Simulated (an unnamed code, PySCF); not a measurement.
Process, species as SMILES: CCC=O -> CC(C)=O [propan-2-one]
Structures are relaxed separately at B3LYP-D3(BJ)/def2-TZVP in the unnamed code, one conformer each, not searched for the lowest.

Property: isomerisation energy (electronic energy difference), in kJ/mol. Valence correlation only, unless marked. No spin-orbit coupling. Non-relativistic. CBS(X,Y): correlation extrapolated as X^-3; Hartree-Fock from the larger set. [CCSD(T)-MP2]/basis is that difference in the basis named.

```csv
level,program,isomerisation energy (kJ/mol)
HF-D3(BJ)/def2-TZVPD,PySCF + dftd3,-28.2
r2SCAN/def2-TZVPD,unnamed code,?
B3LYP-D4/def2-TZVPD,unnamed code + dftd4,?
HSE06-D3(BJ)/def2-TZVPD,unnamed code + dftd3,-29.1
HSE06/def2-TZVPD,unnamed code,-29.1
"RI-MP2/CBS(cc-pVTZ,cc-pVQZ)+[CCSD(T)-MP2]/cc-pVTZ",unnamed code,?
```

Problem. Some entries are withheld; supply them.

Solution. 
- r2SCAN/def2-TZVPD, isomerisation energy (kJ/mol): -31.0
- B3LYP-D4/def2-TZVPD, isomerisation energy (kJ/mol): -28.8
- RI-MP2/CBS(cc-pVTZ,cc-pVQZ)+[CCSD(T)-MP2]/cc-pVTZ, isomerisation energy (kJ/mol): -27.2
